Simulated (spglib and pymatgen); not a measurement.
Space group F-43m (No. 216); a = b = c = 6.9170 Å, α = β = γ = 90.00°

```csv
atom,site,symmetry,x,y,z
Lu,4b,-43m,0.5000,0.5000,0.5000
In,4d,-43m,0.7500,0.7500,0.7500
Ni,16e,.3m,0.1242,0.1242,0.1242
```

All Lu atoms are moved by 0.15 Å along [100], the rest is kept.

Question: What space group results, and how do the sites split?

Answer: Orthorhombic, point group mm2 (order 4, from 24), Pearson symbol oI12. Geometry alone; nothing is said of energy. Sites in one of the equivalent settings:

Space group Imm2 (No. 44); a = b = 4.8911 Å, c = 6.9170 Å, α = β = γ = 90.00°

```tsv
atom	site	symmetry	x	y	z
Lu	2a	mm2	0.0000	0.0000	0.5217
In	2b	mm2	0.0000	0.5000	0.2500
Ni	4c	.m.	0.2485	0.0000	0.1242
Ni	4d	m..	0.0000	0.2485	0.8758
```

Coordinates from mp-1206270 of the Materials Project (computed, not measured). Analysis: spglib and pymatgen, 0.01 Å.
